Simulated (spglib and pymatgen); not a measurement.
RbVBr3 in P-3c1

Space group P-3c1 (No. 165); a = 12.8920 Å, b = 12.8920 Å, c = 6.4583 Å, α = 90.00°, β = 90.00°, γ = 120.00°

| atom | site | symmetry | x | y | z |
|---|---|---|---|---|---|
| Rb | 6f | .2. | 0.3322 | 0.3322 | 0.7500 |
| V | 4d | 3.. | 0.3333 | 0.6667 | 0.0270 |
| V | 2b | -3.. | 0.0000 | 0.0000 | 0.0000 |
| Br | 12g | 1 | 0.6662 | 0.1707 | 0.2223 |
| Br | 6f | .2. | 0.1628 | 0.1628 | 0.2500 |

Problem. Decompose the zone-centre vibrations into irreducible representations and say which are IR or Raman active.

Solution. Point group -3m, 30 atoms in the primitive cell, 90 modes. Γ = 6A1g + 8A2g + 14Eg + 7A1u + 9A2u + 16Eu. Acoustic: A2u + Eu. IR active: 8A2u + 15Eu. Raman active: 6A1g + 14Eg. Silent: 8A2g + 7A1u. (Labels as in phonopy's character tables, standard setting.)

Problem. State what symmetry allows for the dielectric, piezoelectric and elastic tensors.

Solution. 
```
Property                                                                                              Result
------------------------  ----------------------------------------------------------------------------------
Point group                                                                                              -3m
Centre of inversion                                                                                      yes
Chiral (Sohncke) group                                                                                    no
Spontaneous polarisation                                                                           forbidden
Dielectric tensor                                                      2 independent; non-zero ε11, ε22, ε33
Piezoelectric tensor                                                                                all zero
Elastic tensor            6 independent; non-zero C11, C12, C13, C14, C22, C23, C24, C33, C44, C55, C56, C66
```

(Cartesian frame: a along x, b in the xy plane; Voigt indices.)

Structure: Materials Project mp-568136, relaxed with DFT. By spglib and pymatgen, symprec 0.01 Å.
